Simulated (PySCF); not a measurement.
Gas-phase reaction: C₄H₁₀ (isobutane) = 2 C₂H₄ + H₂

Computed with PySCF and rigid-rotor harmonic-oscillator thermochemistry at 1 bar. 'Table' is the NASA 1993 thermochemical table (part measured, part estimated). † marks an energy on the PBE0/def2-TZVP geometry and frequencies; other levels use their own. 6-31G* has spherical d functions here. All species are closed-shell singlets. B3LYP is the form with VWN-RPA correlation.

```json
[
 {"level": "table", "ΔH°(298 K), kJ": "240.0"},
 {"level": "B3LYP/6-31G*", "ΔH°(298 K), kJ": "…"},
 {"level": "BLYP/def2-TZVP†", "ΔH°(298 K), kJ": "175.7"},
 {"level": "HF/6-31G*", "ΔH°(298 K), kJ": "…"},
 {"level": "M06-2X/def2-TZVP†", "ΔH°(298 K), kJ": "…"},
 {"level": "PBE/def2-SVP", "ΔH°(298 K), kJ": "…"},
 {"level": "PBE/def2-TZVP†", "ΔH°(298 K), kJ": "239.2"},
 {"level": "PBE0/def2-SVP†", "ΔH°(298 K), kJ": "292.1"}
]
```

**Question.** Fill in the missing entries.

**Answer.** 
- B3LYP/6-31G*, ΔH°(298 K), kJ: 246.4
- HF/6-31G*, ΔH°(298 K), kJ: 243.8
- M06-2X/def2-TZVP†, ΔH°(298 K), kJ: 246.1
- PBE/def2-SVP, ΔH°(298 K), kJ: 267.4
